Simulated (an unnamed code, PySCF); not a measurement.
B(H)(Br)(Et) (C₂H₆BBr), SMILES C(C)BBr. Atoms are numbered in the order given.

```xyz
10

B     -0.1944    -0.6925    -0.1905
H     -0.7750    -1.6672     0.2220
Br     0.4962     0.4793     1.1538
C     -0.0610    -0.3457    -1.7018
C     -0.1496    -1.5224    -2.6692
H      0.8265     0.2806    -1.8913
H     -0.9186     0.3429    -1.8689
H     -1.0607    -2.1163    -2.4989
H      0.7079    -2.2027    -2.5508
H     -0.1603    -1.1895    -3.7181
```

Coordinates come from a PBE0-D3(BJ)/def2-SVP optimisation. Other conformers were not sampled.

Two levels are set side by side: PBE-D3(BJ)/def2-SVP (unnamed code) and PBE0-D3(BJ)/def2-SVP (unnamed code). Each level has its own optimised geometry; the coordinates shown are those of the second. Frequencies come from the Hessian of PySCF at each geometry. Differences are taken from unrounded values.

```
quantity                            PBE0-D3(BJ)
----------------------------------  -----------
mean bond length (Å)                      1.302
bond B1–Br3 (Å)                           1.912
bond B1–C4 (Å)                            1.556
bond C4–C5 (Å)                            1.526
bond B1–H2 (Å)                            1.207
bond C4–H6 (Å)                            1.103
bond C4–H7 (Å)                            1.113
bond C5–H8 (Å)                            1.101
bond C5–H9 (Å)                            1.101
bond C5–H10 (Å)                           1.101
highest harmonic wavenumber (cm⁻¹)         3152
mean harmonic wavenumber (cm⁻¹)            1430
zero-point energy (kcal/mol)              49.05
```

What does PBE-D3(BJ) give, and how far is it from PBE0-D3(BJ)? (An estimate is asked for; the answer gives what the named calculation found.)


```
quantity                            PBE-D3(BJ)  PBE-D3(BJ) minus PBE0-D3(BJ)
----------------------------------  ----------  ----------------------------
mean bond length (Å)                     1.310                         0.008
bond B1–Br3 (Å)                          1.922                         0.010
bond B1–C4 (Å)                           1.561                         0.005
bond C4–C5 (Å)                           1.536                         0.010
bond B1–H2 (Å)                           1.216                         0.009
bond C4–H6 (Å)                           1.111                         0.008
bond C4–H7 (Å)                           1.122                         0.009
bond C5–H8 (Å)                           1.109                         0.008
bond C5–H9 (Å)                           1.109                         0.008
bond C5–H10 (Å)                          1.109                         0.008
highest harmonic wavenumber (cm⁻¹)        3062                           -90
mean harmonic wavenumber (cm⁻¹)           1385                           -44
zero-point energy (kcal/mol)             47.53                         -1.51
```

Exact exchange shortens and stiffens bonds; PBE has none. Differences between two approximate levels are no errors against the true value.
